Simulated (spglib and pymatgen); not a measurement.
Space group F-43m (No. 216); a = b = c = 7.028 Å, α = β = γ = 90.00°

| atom | site | symmetry | x | y | z |
|---|---|---|---|---|---|
| Tm | 4d | -43m | 0.7500 | 0.7500 | 0.7500 |
| Cu | 16e | .3m | 0.3743 | 0.3743 | 0.3743 |
| Ag | 4a | -43m | 0.0000 | 0.0000 | 0.0000 |

Q: How many optical modes are there at Γ, of which symmetry, and which show in IR and Raman spectra?

A: Point group -43m, 6 atoms in the primitive cell, 18 modes. Γ = A1 + E + T1 + 4T2. Acoustic: T2. IR active: 3T2. Raman active: A1 + E + 3T2. Silent: T1. (Labels as in phonopy's character tables, standard setting.)

The structure is the DFT-relaxed one (GGA, GGA+U or r2SCAN) of Materials Project entry mp-1025116. (spglib and pymatgen; tolerance 0.01 Å.)
